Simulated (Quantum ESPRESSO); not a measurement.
```
K2LiYCl6
1.0
    0.00000     5.14922     5.30526
    5.14922     0.00000     5.30526
    5.14922     5.14922     0.00000
K Li Y Cl
2 1 1 6
Cartesian
  7.72383   7.72383   7.95789
  2.57461   2.57461   2.65263
  5.14922   5.14922   5.30526
  0.00000   0.00000   0.00000
  2.61952   5.14922   5.30526
  7.67893   5.14922   5.30526
  5.14922   2.61952   5.30526
  5.14922   7.67893   5.30526
  5.14922   5.14922   2.63649
  5.14922   5.14922   7.97403
```
The cell was made here from a computed Materials Project entry: strained by +2 % along the cube axis and by -1 % across it, atoms relaxed (PBE without dispersion, pw.x of a modified build of Quantum ESPRESSO, symmetry kept). The parent is K2LiYCl6 in Fm-3m; whether this form has been observed was not checked. Stability against distortions was not tested. The run has no spin polarisation.

A lattice sum over point charges, one formal value an element (K +1, Li +1, Y +3, Cl -1), with no Sternheimer factor, costs far less than a self-consistent run. Taken along the main axis of each site's self-consistent tensor, it gives:

```
site                    V along that axis, point charges (a.u.)
----------------------  ---------------------------------------
Y (atom 4)                                                0.001
Cl1 (atoms 5, 6, 7, 8)                                    0.046
Cl2 (atoms 9, 10)                                         0.041
```

**Question.** How do the values of a PBE PAW density (pw.x of Quantum ESPRESSO, JTH datasets) with the all-electron reconstruction of Petrilli and co-workers compare?

**Answer.** 
```
site  Vzz, PAW (a.u.)  PAW over point charges
----  ---------------  ----------------------
Y               0.052                       –
Cl1             0.424                     9.3
Cl2             0.398                     9.7
```
  Cores are frozen. Against all-electron runs on small test molecules, this scheme's |Vzz| missed by −3 to −9 % on Cl. Y had no test against all-electron runs.
